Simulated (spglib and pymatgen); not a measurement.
**C structure problem**

The cell below is in an arbitrary setting: basis, origin, orientation and order of atoms are not standard.

```
C
1.0
    3.68435    -2.12716     0.00000
    2.45623     0.00000     0.00000
    1.22812     2.12716    24.13396
C
4
Direct
  0.89492   0.15701   0.12123
  0.08730   0.43891   0.98028
  0.56160   0.15699   0.12124
  0.75398   0.43889   0.98029
```

Q: Find the space group, the conventional cell and the occupied Wyckoff positions.

A: Trigonal, point group -3m, Pearson symbol hP4; the primitive cell holds 4 atoms. Sites, in one of the equivalent choices of origin:

Space group P-3m1 (No. 164); a = b = 2.456 Å, c = 24.134 Å, α = β = 90.00°, γ = 120.00°

| atom | site | symmetry | x | y | z |
|---|---|---|---|---|---|
| C | 2c | 3m. | 0.0000 | 0.0000 | 0.4295 |
| C | 2d | 3m. | 0.3333 | 0.6667 | 0.4295 |

Structure: Materials Project mp-990424, relaxed with DFT. Worked out with spglib and pymatgen to 0.01 Å.
